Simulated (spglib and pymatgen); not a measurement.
Simulated powder pattern, Fe Kα, λ = 1.93735 Å (kinematic, ideal powder, no thermal factors, no anomalous dispersion; the 14 strongest lines at most, above 1 %, up to 2θ = 90°):

```
2θ (°)  I/Imax (%)
------  ----------
26.43           50
27.62           42
32.01           43
37.15           30
38.34          100
38.63           23
41.69           71
41.96           62
45.88           54
51.90           36
57.06           36
59.59           20
66.96           24
73.94           20
```

### Question
To which candidate does the pattern belong?
A) Tb2SeOF2, P6₃/m (No. 176), a = b = 13.3635 Å, c = 3.7398 Å, α = β = 90.00°, γ = 120.00°
B) Tb2SiSeO4, Pbcm (No. 57), a = 6.0887 Å, b = 7.0189 Å, c = 10.8890 Å, α = β = γ = 90.00°
C) La2SiSeO4, Pbcm (No. 57), a = 6.2991 Å, b = 7.3331 Å, c = 11.2123 Å, α = β = γ = 90.00°
D) Nd2SiSeO4, Pbcm (No. 57), a = 6.2512 Å, b = 7.2396 Å, c = 11.1286 Å, α = β = γ = 90.00°

### Answer
B, Tb2SiSeO4, Pbcm (No. 57), a = 6.0887 Å, b = 7.0189 Å, c = 10.8890 Å, α = β = γ = 90.00°

Other candidates: Nd2SiSeO4, DFT-relaxed, Materials Project mp-18466; La2SiSeO4, DFT-relaxed, Materials Project mp-17834; Tb2SeOF2, DFT-relaxed, Materials Project mp-1195159.

Structure: Materials Project mp-17913, relaxed with DFT. Analysis: spglib and pymatgen, 0.01 Å.
